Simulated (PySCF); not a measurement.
Gas-phase reaction: Ge₂O₂ + 2 HCOOH + 2 CH₂OH ⇌ 2 Ge(OH)₄ + C₄H₂

Method: PySCF energies plus ideal-gas RRHO corrections (1 bar). † marks an energy on the PBE0/def2-TZVP geometry and frequencies; other levels use their own. CCSD(T) freezes the core. Open shells (unrestricted): CH₂OH (multiplicity 2); the rest are closed-shell singlets. Ge: all electrons, no relativistic terms. Ge₂O₂, Ge(OH)₄: computed as isolated molecules; such fragments, hydroxides, amides, oligomers or adducts are transient or little studied in the gas. CCSD(T) isn't extrapolated to the basis-set limit.

```tsv
level	ΔH°(298 K), kJ
BLYP/def2-TZVP†	?
CCSD(T)/def2-TZVPP†	-509
PBE/def2-SVP	?
PBE/def2-TZVP†	?
PBE0/def2-QZVP†	?
PBE0/def2-TZVP	-383
r2SCAN/def2-TZVP†	-411
ωB97M-V/def2-TZVP†	-422
```

### Question
Complete the blanks.

### Answer

- BLYP/def2-TZVP†, ΔH°(298 K), kJ: -318
- PBE/def2-SVP, ΔH°(298 K), kJ: -269
- PBE/def2-TZVP†, ΔH°(298 K), kJ: -340
- PBE0/def2-QZVP†, ΔH°(298 K), kJ: -400
